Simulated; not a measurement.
An unreduced description of a crystal follows.

```
CELL_PARAMETERS angstrom
      3.44737     0.00000     3.44737
      0.00000    -3.44737     3.44737
      3.44737     0.00000     0.00000
ATOMIC_POSITIONS crystal
  Mg 0.22750 0.15517 0.88169
  Se 0.22750 0.65517 0.38169
```

Q: Find the space group, the conventional cell and the occupied Wyckoff positions.

A: Cubic, point group m-3m, Pearson symbol cP2, CsCl type structure; the primitive cell holds 2 atoms. Sites, in one of the equivalent choices of origin:

Space group Pm-3m (No. 221); a = b = c = 3.447 Å, α = β = γ = 90.00°

```json
[
 {"atom": "Mg", "site": "1a", "symmetry": "m-3m", "x": "0.0000", "y": "0.0000", "z": "0.0000"},
 {"atom": "Se", "site": "1b", "symmetry": "m-3m", "x": "0.5000", "y": "0.5000", "z": "0.5000"}
]
```

The structure was relaxed: PBE, not spin-polarised, no dispersion term. These elements were put into this structure type; it need not be a real phase. (spglib and pymatgen; tolerance 0.01 Å.)
